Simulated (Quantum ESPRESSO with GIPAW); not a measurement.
# From Ca7CdF16 to CaCd7F16: a rule for the 113Cd shielding

Ordered cells of 24 atoms, built on the structure of CaF2, stand for the alloy; x is the share of Ca sites taken by Cd. GIPAW with PBEsol and plane-wave PAW files from pslibrary 1.0.0 recipes (Ca spn, F n, Cd n), cutoffs 55 and 638 Ry, a 2×2×2 mesh in every shielding run (Quantum ESPRESSO with GIPAW, a patched development version), without spin-orbit coupling. Atoms and cell are relaxed in pw.x for each member, with a lower density cutoff. The cells were built for this series from an entry of the Crystallography Open Database, taken as a prototype, and need not be stable phases. Of the 14 members planned, 2 did not finish or missed the checks on convergence and the f-sum rule, and are not shown. The shielding is averaged over all Cd atoms of a cell. Members without Cd are not listed.

```tsv
cell	space group	x	mean bond at Cd (Å)	spread over Cd sites (ppm)	mean σ_iso of Cd (ppm)
Ca7CdF16	Fm-3m	0.125	2.341	0.0	4001.2
Ca3CdF8	Pm-3m	0.250	2.342	0.0	?
Ca3CdF8	Cmmm	0.250	2.340	0.0	3989.4
Ca5Cd3F16	I4/mmm	0.375	2.340	17.2	3988.4
Ca5Cd3F16	R-3m	0.375	2.339	0.0	3977.4
CaCdF4	P4/mmm	0.500	2.339	0.0	3980.5
CaCdF4	Fd-3m	0.500	2.337	0.0	3965.9
Ca3Cd5F16	I4/mmm	0.625	2.337	14.5	3963.9
Ca3Cd5F16	R-3m	0.625	2.336	14.4	3959.1
CaCd3F8	Pm-3m	0.750	2.335	0.0	3953.2
CaCd7F16	Fm-3m	0.875	2.333	11.6	3939.1
```

**Task.** Fit mean σ_iso of Cd against x, the share of Ca sites taken by Cd; judge whether a straight line is enough, and predict the withheld row (x = 0.250).

1. The 10 known rows give Σx = 5.000, Σy = 39718.1, Σx² = 2.968750 and Σxy = 19821.3625.

2. Slope b = (nΣxy − ΣxΣy)/(nΣx² − (Σx)²) = -80.4 and intercept a = (Σy − bΣx)/n = 4012.01 ppm.

3. Residuals y − a − bx, in the order of the table: -0.8, -2.5, +6.5, -4.5, +8.7, -5.9, +2.1, -2.7, +1.5, -2.6 ppm; r.m.s. 4.5 ppm, R² = 0.938. A quadratic term would give an r.m.s. of 4.4 ppm; with that gain the simpler line is kept. The line kept misses by over a twentieth of the range, so its prediction is rough.

4. At x = 0.250, inside the fitted range, the line gives 3991.9 ppm.

5. The run gives 4006.2 ppm. The line misses by -14.3 ppm; that is 3.2 times the r.m.s. of the fit.

On the line the mean shielding falls by 8.0 ppm for each 0.1 of x, so the shift moves the other way. Two arrangements at the same x differ by up to 16.8 ppm, which no function of x can follow. Within one cell the sites spread over as much as 17 ppm: a random alloy shows a broad or split line. The macroscopic shape term is left out. It is common to all sites of a cell; for a sphere, judged roughly from the xx and yy parts of the valence susceptibility, it lies between 8.5 and 11.5 ppm in these runs.

Wall times in the study that this comes from, which may hold more runs than are used here (PBEsol, 24 atoms, k-mesh 2×2×2, cutoff 55 Ry), on shared hosts:

| program | run | hardware | runs | wall time |
| --- | --- | --- | --- | --- |
| Quantum ESPRESSO's pw.x | cell relaxation | 4 MPI ranks of Arm Neoverse V1 | 7 | 10 to 17 min each |
| Quantum ESPRESSO's pw.x | SCF | 4 MPI ranks of Arm Neoverse V1 | 7 | 2.9 to 3.9 min each |
| Quantum ESPRESSO's gipaw.x | NMR shieldings | 4 MPI ranks of Arm Neoverse V1 | 7 | 26 to 52 min each |
| Quantum ESPRESSO's pw.x | cell relaxation | 4 MPI ranks of Arm Neoverse V2 | 4 | 7.9 to 10 min each |
| Quantum ESPRESSO's pw.x | SCF | 4 MPI ranks of Arm Neoverse V2 | 5 | 2.3 to 3.7 min each |
| Quantum ESPRESSO's gipaw.x | NMR shieldings | 4 MPI ranks of Arm Neoverse V2 | 5 | 15 to 36 min each |

Each time is that of one step. Some steps read the files of earlier runs, which need not all be listed here.

[Logs are printed without paths, hosts, clocks, repeated set-up lines and the standing remarks that a program may print on its own settings, such as how far it seeks lower states.]

[Hosts, paths, dates, database ids (printed as entryN), source tags and the programs' standing remarks are cut or masked in the printed files.]

[This study's Quantum ESPRESSO runs used a patched development version (8.0dev).]
